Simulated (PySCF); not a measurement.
Gas-phase reaction: CH3Si(OH)3 + C3H4 (propyne) = SiO(OH)2 + 2 C2H4

Energies from PySCF (xtb for GFN2), thermal terms from the rigid-rotor harmonic-oscillator model, ideal gas at 1 bar. † marks an energy on the PBE0/def2-TZVP geometry and frequencies; other levels use their own. MP2 and CCSD(T) freeze the core. 6-31G* has spherical d functions here. All species are closed-shell singlets. B3LYP is the form with VWN-RPA correlation. No R ln 2 is added for the mirror-image form of CH3Si(OH)3. CH3Si(OH)3, SiO(OH)2: computed as isolated molecules; such fragments, hydroxides, amides, oligomers or adducts are transient or little studied in the gas. MP2 isn't extrapolated to the basis-set limit; its ΔH°(298 K) is 180.8 kJ in def2-SVP and 178.8 kJ in def2-TZVPP. CCSD(T) isn't extrapolated to the basis-set limit. The harmonic model lacks anharmonicity and excited electronic states, which grow with temperature; levels with a mode under 35 cm⁻¹ are left out. Internal rotation in CH3Si(OH)3, SiO(OH)2 is treated as a harmonic vibration of one conformer, which makes the entropy rough. Warning, point group unlike the PBE0 one: CH3Si(OH)3 (GFN2-xTB).

```
level              ΔE electronic, kJ  ΔH°(298 K), kJ  ΔS°(298 K), J/K  ΔG°(1400 K), kJ
-----------------  -----------------  --------------  ---------------  ---------------
B3LYP/6-31G*                     145             143              128              -12
BLYP/def2-TZVP†                  114             112              130              -45
CCSD(T)/def2-SVP†                164             163              130                5
GFN2-xTB                          36              33              133             -129
HF/6-31G*                        170             170              133                9
M06-2X/def2-TZVP†                184             183              130               25
MP2/def2-TZVPP†                  180             179              130               21
PBE0/def2-QZVP†                  172             171              130               13
PBE0/def2-SVP†                   188             186              130               29
r2SCAN/def2-TZVP†                165             164              130                6
```
ΔH° is lowest at GFN2-xTB and highest at PBE0/def2-SVP†. No reference value is set beside these.
